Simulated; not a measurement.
Band structure of YC2 (P1, 3 atoms in the cell).

```
YC2
1.0
   -1.83685     1.83685     3.09306
    1.83685    -1.83685     3.09306
    1.83685     1.83685    -3.09306
Y C
1 2
Direct
  0.98927   0.00852   0.00497
  0.61680   0.59278   0.99330
  0.39393   0.39870   0.00174
```

Method: PBEsol, PAW files made with PBE (plane waves).

Settings: kpoints.mp_grid.grid = 7 7 9; hamiltonian.xc = pbesol; hamiltonian.pseudopotentials = {kind: paw} (an earlier, softer set of the program's PAW files); scf.occupations.method = fermi_dirac; scf.occupations.width = 0.1 eV; kpoints.band_path.npoints = 8.

The starting cell comes from a database of computed structures (which also holds hypothetical and non-ambient phases and stackings), without a prior relaxation at this level. Its atoms were displaced at random from the sites of space group no. 139.

Levels in eV from the Fermi level, bands 7 to 13:
```
point      7      8      9     10     11    12    13
-----  -----  -----  -----  -----  -----  ----  ----
Γ      -4.74  -3.12  -3.10  -0.52  -0.50  0.54  2.54
X      -4.98  -3.96  -3.63  -2.74   2.62  4.22  5.32
Y      -4.86  -4.79  -3.43  -0.77   2.94  3.60  4.71
S      -5.55  -4.52  -3.21   1.79   2.65  3.15  4.38
Z      -3.84  -3.81  -2.63  -0.76   3.53  3.82  4.05
S1     -5.55  -4.52  -3.21   1.79   2.65  3.15  4.38
N      -5.38  -4.69  -3.24   2.13   2.73  3.32  3.72
P      -4.69  -4.68  -2.57  -0.20  -0.17  4.66  5.32
Y1     -4.85  -4.78  -3.42  -0.80   2.88  3.51  4.72
```

Bands cross the Fermi level along this path, so the cell is metallic at this level.

Keys are those of the program.
